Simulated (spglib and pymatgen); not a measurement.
Input:

```
Ce2Zn2Cu5
1.0
    2.60978     1.50675    12.63181
   -2.60978     1.50675    12.63181
    0.00000    -3.01351    12.63181
Ce Zn Cu
4 4 10
Cartesian
  0.00000   0.00000   2.11263
  0.00000   0.00000  35.78279
  0.00000   0.00000  32.13289
  0.00000   0.00000   5.76253
 -1.30489   0.75338  25.26361
  0.00000   1.50675  12.63181
  1.30489   0.75338  25.26361
  0.00000   0.00000  18.94771
 -1.29906   0.75001  21.11845
  1.29906  -0.75001  16.77697
  0.00000  -1.50003  21.11845
  0.00000   1.50003  16.77697
  1.29906   0.75001  21.11845
 -1.29906  -0.75001  16.77697
  0.00000   0.00000  27.39786
  0.00000   0.00000  10.49756
  0.00000   0.00000  23.16100
  0.00000   0.00000  14.73442
```

Task: What is the symmetry of this crystal? Give space group, standard cell and sites.

Result: Trigonal, point group -3m, Pearson symbol hR18; the primitive cell holds 18 atoms. Sites, in one of the equivalent choices of origin:

Space group R-3m, hexagonal axes (No. 166); a = 5.220 Å, b = 5.220 Å, c = 37.895 Å, α = 90.00°, β = 90.00°, γ = 120.00°

| atom | site | symmetry | x | y | z |
|---|---|---|---|---|---|
| Ce | 6c | 3m | 0.0000 | 0.0000 | 0.0557 |
| Ce | 6c | 3m | 0.0000 | 0.0000 | 0.1521 |
| Zn | 9e | .2/m | 0.0000 | 0.5000 | 0.0000 |
| Zn | 3b | -3m | 0.0000 | 0.0000 | 0.5000 |
| Cu | 18h | .m | 0.0015 | 0.5007 | 0.1094 |
| Cu | 6c | 3m | 0.0000 | 0.0000 | 0.2770 |
| Cu | 6c | 3m | 0.0000 | 0.0000 | 0.3888 |

Structure: Materials Project mp-640899, relaxed with DFT. By spglib and pymatgen, symprec 0.01 Å.
